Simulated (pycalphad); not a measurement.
**Effect of Mg content in Al-Cu-Mg**

All values are pycalphad results on the COST 507 light-alloy database (1999) (1 atm), not direct measurements. The data set is of 1999 and partly superseded. Amounts are mole fractions of atoms. Diffusion is slow at the low end, where real alloys seldom reach equilibrium.

```tsv
alloy	liquidus (K)	first solid	solidus (K)	phases at 420 K
Al-3.27Cu-0.1Mg (at.%)	913	fcc	819	fcc 0.90, ALCU_THETA 0.10, SPHASE under 0.01
Al-3.27Cu-0.16Mg (at.%)	913	fcc	818	fcc 0.90, ALCU_THETA 0.10, SPHASE under 0.01
Al-3.27Cu-0.21Mg (at.%)	913	fcc	817	fcc 0.90, ALCU_THETA 0.09, SPHASE 0.01
Al-3.27Cu-0.32Mg (at.%)	912	fcc	816	fcc 0.90, ALCU_THETA 0.09, SPHASE 0.01
Al-3.27Cu-0.63Mg (at.%)	911	fcc	811	fcc 0.90, ALCU_THETA 0.08, SPHASE 0.02
```

Database names, with the compositions (at.%) that they take in these runs: ALCU_THETA: Al 67 Cu 32; SPHASE: Al 50 Cu 25 Mg 25.
